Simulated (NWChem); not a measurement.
```json
[
 {"": "A", "SMILES": "[PH3]->[Ag][Br]", "formula": "AgPH3Br", "geometry optimised at": "PBE0/def2-SVP"},
 {"": "B", "SMILES": "O[Si](F)(Cl)Cl", "formula": "SiHOCl2F", "geometry optimised at": "PBE-D3(BJ)/def2-SVP"},
 {"": "C", "SMILES": "OB(C=O)O", "formula": "CH3BO3", "geometry optimised at": "PBE0/def2-SVP"},
 {"": "D", "SMILES": "[NH]=[V]([OH])([F])[F]", "formula": "VNH2OF2", "geometry optimised at": "PBE0/def2-SVP"}
]
```

**Question.** Rank by dipole moment, lowest first, as NWChem gives it at PBE/def2-SVP; def2 core potentials past Kr. Flexible species stand in one conformer each, which need not be the lowest.

**Answer.** C (1.55 D), B (1.82 D), D (3.32 D), A (7.94 D)
